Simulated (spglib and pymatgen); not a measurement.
# K₅BrCl₄ structure problem

Space group R-3m, hexagonal axes (No. 166); a = 4.566 Å, b = 4.566 Å, c = 56.001 Å, α = 90.00°, β = 90.00°, γ = 120.00°

| atom | site | symmetry | x | y | z |
|---|---|---|---|---|---|
| K | 6c | 3m | 0.0000 | 0.0000 | 0.1001 |
| K | 3b | -3m | 0.0000 | 0.0000 | 0.5000 |
| K | 6c | 3m | 0.0000 | 0.0000 | 0.2982 |
| Br | 3a | -3m | 0.0000 | 0.0000 | 0.0000 |
| Cl | 6c | 3m | 0.0000 | 0.0000 | 0.4005 |
| Cl | 6c | 3m | 0.0000 | 0.0000 | 0.2000 |

**Question.** List the strongest reflections for Fe Kα radiation (λ = 1.93735 Å).

**Answer.** Simulated powder pattern, Fe Kα, λ = 1.93735 Å (kinematic, ideal powder, no thermal factors, no anomalous dispersion; the 30 strongest lines at most, above 1 %, up to 2θ = 90°):

```tsv
2θ (°)	I/Imax (%)	hkl
5.95	14	(0003)
11.91	2.8	(0006)
17.91	1.2	(0009)
28.43	1.8	(1 0 -1 1)
28.65	1.7	(0 1 -1 2)
29.49	1.9	(1 0 -1 4)
31.72	1.7	(1 0 -1 7)
32.68	1.4	(0 1 -1 8)
34.90	100	(1 0 -1 10)
36.14	1.4	(0 1 -1 11)
40.30	1.2	(0 1 -1 14)
50.16	33	(0 1 -1 20)
50.21	34	(1 1 -2 0)
62.52	5.4	(0 0 0 30)
62.61	17	(0 2 -2 10)
73.71	10.0	(2 0 -2 20)
84.18	14	(1 1 -2 30)
84.26	14	(2 1 -3 10)
```

Coordinates from mp-1223752 of the Materials Project (computed, not measured). (spglib and pymatgen; tolerance 0.01 Å.)
